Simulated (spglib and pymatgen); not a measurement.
Simulated powder pattern, Co Kα, λ = 1.79026 Å (kinematic, ideal powder, no thermal factors, no anomalous dispersion; the 14 strongest lines at most, above 1 %, up to 2θ = 90°):

```json
[
 {"2θ (°)": "22.69", "I/Imax (%)": "37"},
 {"2θ (°)": "37.89", "I/Imax (%)": "50"},
 {"2θ (°)": "38.42", "I/Imax (%)": "21"},
 {"2θ (°)": "40.03", "I/Imax (%)": "59"},
 {"2θ (°)": "41.53", "I/Imax (%)": "100"},
 {"2θ (°)": "41.85", "I/Imax (%)": "79"},
 {"2θ (°)": "44.00", "I/Imax (%)": "73"},
 {"2θ (°)": "44.45", "I/Imax (%)": "25"},
 {"2θ (°)": "45.26", "I/Imax (%)": "34"},
 {"2θ (°)": "55.62", "I/Imax (%)": "23"},
 {"2θ (°)": "60.06", "I/Imax (%)": "25"},
 {"2θ (°)": "67.15", "I/Imax (%)": "25"},
 {"2θ (°)": "70.57", "I/Imax (%)": "22"},
 {"2θ (°)": "88.61", "I/Imax (%)": "20"}
]
```

Problem. Pick the candidate that matches the pattern.
(A) SmAl7Au3, R-3c, hexagonal axes (No. 167), a = b = 8.0803 Å, c = 21.0114 Å, α = β = 90.00°, γ = 120.00°
(B) Sm2Al3Ge4, Cmce (No. 64), a = 5.9650 Å, b = 14.8663 Å, c = 7.9861 Å, α = β = γ = 90.00°
(C) Sm2Ge5Rh3, C2/c (No. 15), a = 11.6308 Å, b = 12.1849 Å, c = 5.9884 Å, α = γ = 90.00°, β = 119.44°
(D) Sm2Co3Ge5, C2/c (No. 15), a = 11.2207 Å, b = 11.8373 Å, c = 5.8117 Å, α = γ = 90.00°, β = 120.08°

Solution. B, Sm2Al3Ge4, Cmce (No. 64), a = 5.9650 Å, b = 14.8663 Å, c = 7.9861 Å, α = β = γ = 90.00°

Other candidates: Sm2Ge5Rh3, DFT-relaxed, Materials Project mp-1190112; SmAl7Au3, DFT-relaxed, Materials Project mp-16626; Sm2Co3Ge5, DFT-relaxed, Materials Project mp-1190439.

The structure is the DFT-relaxed one (GGA, GGA+U or r2SCAN) of Materials Project entry mp-1190248. Worked out with spglib and pymatgen to 0.01 Å.
